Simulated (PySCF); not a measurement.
Gas-phase reaction: 2 HOF ⇌ 2 FO + H2

Method: PySCF energies plus ideal-gas RRHO corrections (1 bar). The comparison is the NASA 1993 polynomial table, which mixes measured and estimated data. † marks an energy on the PBE0/def2-TZVP geometry and frequencies; other levels use their own. 6-31G* has spherical d functions here. Open shells (unrestricted): FO (multiplicity 2); the rest are closed-shell singlets. Spin-orbit splitting is ignored; it lowers the true energy and changes the entropy of FO. The table's entry may be an old estimate for HOF, FO (not checked at source).

M06-2X/def2-TZVP† gives ΔH°(298 K) = 384.5 kJ.

What does HF/6-31G* give, and where does the table lie?

HF/6-31G*: 194.0 kJ. Table: 414.2 kJ.
